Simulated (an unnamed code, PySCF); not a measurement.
Pair of molecules: CH5NSe (SMILES C[Se]N) (first 8 atoms) with CH4 (SMILES C); geometry from B3LYP-D3(BJ)/def2-TZVP.
(charge 0, multiplicity 1):
```xyz
13

C     -1.5147    -0.5755    -0.8686
Se    -1.0160    -0.3729     1.0252
N      0.7173    -1.0390     1.0469
H     -1.4872    -1.6245    -1.1563
H     -2.5343    -0.2007    -0.9625
H     -0.8530     0.0149    -1.4988
H      0.7408    -2.0110     0.7644
H      1.3270    -0.4958     0.4482
C      0.0559    -0.0385     4.5918
H     -0.2024     0.9951     4.3635
H      0.6093    -0.0756     5.5298
H     -0.8574    -0.6252     4.6858
H      0.6644    -0.4451     3.7854
```

Basis-set superposition error: the interaction energy with monomers in their own basis, and in the dimer's basis (counterpoise).

The values were computed with the unnamed code (Gaussian orbitals); PySCF for 6-31G* rows. Values without a source in brackets are computed.

```csv
level,uncorrected (kcal/mol),counterpoise (kcal/mol),difference
HF/aug-cc-pVTZ,0.71,0.76,0.05
PBE/def2-TZVPPD,-0.36,-0.28,0.08
B3LYP/6-31G*,-0.28,0.39,0.66
B3LYP/def2-TZVPPD,0.35,0.43,0.08
BHLYP/def2-TZVPPD,0.00,0.07,0.07
CAM-B3LYP/def2-TZVPPD,-0.18,-0.10,0.09
wB97M-V/def2-TZVPPD,-1.11,-1.01,0.10
MP2/aug-cc-pVTZ,-1.40,-1.06,0.34
SCS-MP2/aug-cc-pVDZ,-1.55,-0.46,1.09
SCS-MP2/aug-cc-pVTZ,-1.00,-0.63,0.37
```

The error is largest for SCS-MP2/aug-cc-pVDZ (1.09 kcal/mol) and smallest for HF/aug-cc-pVTZ (0.05 kcal/mol).

The unnamed code is a first-principles code.
